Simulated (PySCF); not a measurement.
Gas-phase reaction: Al₂O₂ + 3 AlCl + 2 AlH₃ ⇌ 3 AlH₂Cl + 2 Al₂O

Energies from PySCF, thermal terms from the rigid-rotor harmonic-oscillator model, ideal gas at 1 bar. † marks an energy on the PBE0/def2-TZVP geometry and frequencies; other levels use their own. MP2 freezes the core. 6-31G* has spherical d functions here. All species are closed-shell singlets. B3LYP is the form with VWN-RPA correlation. AlH₃, AlH₂Cl: computed as isolated molecules; such fragments, hydroxides, amides, oligomers or adducts are transient or little studied in the gas. MP2 isn't extrapolated to the basis-set limit. Strong static correlation: Al₂O₂.

| level | ΔH°(298 K), kJ |
|---|---|
| B3LYP/def2-TZVP† | … |
| BLYP/def2-TZVP† | -331 |
| HF/6-31G* | -504 |
| MP2/def2-SVP† | … |
| PBE/def2-TZVP† | -327 |
| PBE0/def2-TZVP | … |
| LDA/def2-TZVP† | … |
| ωB97M-V/def2-TZVP† | -416 |
| ωB97X-V/def2-TZVP† | -442 |

Question: Fill in the missing entries.

Answer: 
- B3LYP/def2-TZVP†, ΔH°(298 K), kJ: -372
- MP2/def2-SVP†, ΔH°(298 K), kJ: -395
- PBE0/def2-TZVP, ΔH°(298 K), kJ: -377
- LDA/def2-TZVP†, ΔH°(298 K), kJ: -339
